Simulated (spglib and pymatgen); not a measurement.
Space group C2/m (No. 12); a = 11.343 Å, b = 4.414 Å, c = 10.650 Å, α = γ = 90.00°, β = 119.59°

| atom | site | symmetry | x | y | z |
|---|---|---|---|---|---|
| Pr | 4i | m | 0.0005 | 0.0000 | 0.6734 |
| Pr | 4i | m | 0.1840 | 0.0000 | 0.1080 |
| Ge | 4i | m | 0.3444 | 0.0000 | 0.4316 |
| Ge | 4i | m | 0.4983 | 0.0000 | 0.1280 |
| Ru | 4i | m | 0.2716 | 0.0000 | 0.6202 |

### Question
Describe the stacking of atomic layers parallel to (110) and the surface mesh of an ideal cut.

### Answer
Surface mesh 6.086 Å × 9.529 Å, angle 97.1°, area 57.54 Å². The stacking repeats (up to a lateral shift) every 4.029 Å. Layers (atoms within 0.1 Å grouped), per mesh:

```csv
layer,height (Å),atoms,gap to next (Å)
1,0.00,Pr2,0.74
2,0.74,Pr,0.35
3,1.10,Ru,0.29
4,1.39,Ge,0.63
5,2.02,Ge2,0.63
6,2.64,Ge,0.29
7,2.94,Ru,0.35
8,3.29,Pr,0.74
```

Structure: Materials Project mp-1207272, relaxed with DFT. Worked out with spglib and pymatgen to 0.01 Å.
